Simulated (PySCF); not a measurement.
Gas-phase reaction: 4 ethylsilane + 3 C3H4 (allene) ⇌ 4 (CH3)3Si + C5H8 (cyclic)

Method: PySCF energies plus ideal-gas RRHO corrections (1 bar). † marks an energy on the PBE0/def2-TZVP geometry and frequencies. MP2 freezes the core. Open shells (unrestricted): (CH3)3Si (multiplicity 2); the rest are closed-shell singlets. (CH3)3Si: computed as isolated molecules; such fragments, hydroxides, amides, oligomers or adducts are transient or little studied in the gas. MP2 isn't extrapolated to the basis-set limit.

ωB97X-V/def2-TZVP† gives ΔH°(298 K) = -289 kJ.

Task: What do r2SCAN/def2-TZVP†, MP2/def2-TZVPP†, HF/def2-TZVP† give?

Result: r2SCAN/def2-TZVP†: -347 kJ; MP2/def2-TZVPP†: -338 kJ; HF/def2-TZVP†: -298 kJ. For scale, ΔH°(298 K) is -289 kJ at this level, -261 kJ at ωB97M-V/def2-TZVP†, and runs from -364 to 238 kJ over the 18 levels computed.
